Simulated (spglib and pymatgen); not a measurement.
SrO$_{2}$ in Pnma

```cif
data_O8Sr4
_chemical_formula_sum 'Sr4 O8'
_space_group_name_H-M_alt 'Pnma'
_space_group_IT_number 62
_space_group_name_Hall '-P 2ac 2n'
_cell_length_a 8.51116
_cell_length_b 4.94697
_cell_length_c 4.72422
_cell_angle_alpha 90.000
_cell_angle_beta 90.000
_cell_angle_gamma 90.000
loop_
_space_group_symop_operation_xyz
  'x, y, z'
  '-x, -y, -z'
  '-x+1/2, -y, z+1/2'
  'x+1/2, y, -z+1/2'
  'x+1/2, -y+1/2, -z+1/2'
  '-x+1/2, y+1/2, z+1/2'
  '-x, y+1/2, -z'
  'x, -y+1/2, z'
loop_
_atom_site_label
_atom_site_type_symbol
_atom_site_symmetry_multiplicity
_atom_site_Wyckoff_symbol
_atom_site_fract_x
_atom_site_fract_y
_atom_site_fract_z
_atom_site_occupancy
Sr1 Sr 4 c 0.14658 0.25000 0.10904 1
O1 O 4 c 0.35537 0.25000 0.46557 1
O2 O 4 c 0.10450 0.75000 0.27713 1
```

Decompose the zone-centre vibrations into irreducible representations and say which are IR or Raman active.

Point group mmm, 12 atoms in the primitive cell, 36 modes. Γ = 6Ag + 3B1g + 6B2g + 3B3g + 3Au + 6B1u + 3B2u + 6B3u. Acoustic: B1u + B2u + B3u. IR active: 5B1u + 2B2u + 5B3u. Raman active: 6Ag + 3B1g + 6B2g + 3B3g. Silent: 3Au. (Labels as in phonopy's character tables, standard setting.)

The structure is the DFT-relaxed one (GGA, GGA+U or r2SCAN) of Materials Project entry mp-726705. Analysis: spglib and pymatgen, 0.01 Å.
